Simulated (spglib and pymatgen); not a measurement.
Space group C2/c (No. 15); a = 5.2415 Å, b = 10.9536 Å, c = 5.8450 Å, α = γ = 90.00°, β = 110.59°

```
atom  site  symmetry       x       y       z
----  ----  --------  ------  ------  ------
V       4e         2  0.0000  0.0633  0.7500
P       8f         1  0.2249  0.2764  0.3106
P       8f         1  0.2754  0.0891  0.1776
```

Question: How many optical modes are there at Γ, of which symmetry, and which show in IR and Raman spectra?

Answer: Point group 2/m, 10 atoms in the primitive cell, 30 modes. Γ = 7Ag + 8Bg + 7Au + 8Bu. Acoustic: Au + 2Bu. IR active: 6Au + 6Bu. Raman active: 7Ag + 8Bg. Silent: none. (Labels as in phonopy's character tables, standard setting.)

Structure: Materials Project mp-8251, relaxed with DFT. (spglib and pymatgen; tolerance 0.01 Å.)
